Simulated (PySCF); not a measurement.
Gas-phase reaction: C + C₃H₈ → C₄H₈ (trans-2-butene)

Computed with PySCF (xtb for GFN2) and rigid-rotor harmonic-oscillator thermochemistry at 1 bar. The comparison is the NASA 1993 polynomial table, which mixes measured and estimated data. † marks an energy on the PBE0/def2-TZVP geometry and frequencies; other levels use their own. CCSD(T) freezes the core. 6-31G* has spherical d functions here. Open shells (unrestricted): C (multiplicity 3); the rest are closed-shell singlets. GFN2 has no spin-polarisation term. Spin-orbit splitting is ignored; it lowers the true energy and changes the entropy of C. CCSD(T) isn't extrapolated to the basis-set limit. The table's entry may be an old estimate for C₄H₈ (trans-2-butene) (not checked at source).

```
level              ΔH°(298 K), kJ
-----------------  --------------
table                      -623.0
BLYP/def2-TZVP†            -626.1
CCSD(T)/def2-SVP†          -595.8
GFN2-xTB                   -829.8
HF/6-31G*                       …
HF/def2-TZVP†                   …
PBE0/def2-QZVP†            -637.4
PBE0/def2-SVP†                  …
PBE0/def2-TZVP                  …
r2SCAN/def2-TZVP†          -628.1
```

Problem. What belongs in the gaps?

Solution. 
- HF/6-31G*, ΔH°(298 K), kJ: -426.1
- HF/def2-TZVP†, ΔH°(298 K), kJ: -435.3
- PBE0/def2-SVP†, ΔH°(298 K), kJ: -647.1
- PBE0/def2-TZVP, ΔH°(298 K), kJ: -636.9
